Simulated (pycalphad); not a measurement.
Computed with pycalphad from the COST 507 light-alloy database (1999), at 1 atm. The database dates from 1999; later assessments differ in places, in temperatures and in the compounds included. The system is extrapolated from its subsystems; higher-order compounds may be missing. Amounts are mole fractions of atoms.

Question: Give the equilibrium state of Al-11.28Mg-6.62Fe-0.38Cu (at.%) at 897 °C.

Answer: 
```
T = 1170.00 K, P = 101325 Pa, N = 1 mol of atoms
G = -65498 J/mol, H = 25816 J/mol, S = 78.05 J/(mol K)  (SER reference)
chemical potentials (J/mol): Al -57788, Mg -79132, Fe -132950, Cu -143714
phase             fraction      x(Al)      x(Mg)      x(Fe)      x(Cu)
LIQUID              0.7857     0.8330     0.1436     0.0186     0.0048
AL13FE4             0.2143     0.7591       none     0.2409       none
```

Question: Give the equilibrium state of Al-11.28Mg-6.62Fe-0.38Cu (at.%) at 497 °C.

Answer: 
```
T = 770.00 K, P = 101325 Pa, N = 1 mol of atoms
G = -37540 J/mol, H = 6795 J/mol, S = 57.58 J/(mol K)  (SER reference)
chemical potentials (J/mol): Al -29193, Mg -41693, Fe -130433, Cu -91103
phase             fraction      x(Al)      x(Mg)      x(Fe)      x(Cu)
FCC_A1              0.5293     0.8872     0.1109   1.08e-05     0.0019
AL13FE4             0.2800     0.7636       none     0.2364       none
LIQUID              0.1908     0.7018     0.2836   5.42e-06     0.0147
```

Database names, with the compositions (at.%) that they take in these runs: AL13FE4: Al 76 Fe 24. FCC_A1 is fcc. An entry "none" or "no" means that the model of the phase leaves that element out.
